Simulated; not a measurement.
Si₂Rh: tetragonal, a = 5.6206 Å, b = 5.6206 Å, c = 5.3310 Å, α = 90.00°, β = 90.00°, γ = 90.00°.

Compute d for (3 0 -1) and (102) and their interplanar angle.

d(3 0 -1) = 1.768 Å, d(102) = 2.408 Å, angle between normals 84.0°; both lie in the zone [0 -1 0].

Compute d for (-2 1 2) and (2 -1 2) and their interplanar angle.

d(-2 1 2) = 1.829 Å, d(2 -1 2) = 1.829 Å, angle between normals 93.4°; both lie in the zone [120].

Compute d for (100) and (-1 3 -2) and their interplanar angle.

d(100) = 5.621 Å, d(-1 3 -2) = 1.479 Å, angle between normals 105.3°; both lie in the zone [023].

Cell and atoms are relaxed ones (r2SCAN, not spin-polarised, no dispersion term). This is a model phase: the elements were set into a structure type, and it need not exist. Analysis: spglib and pymatgen, 0.01 Å.
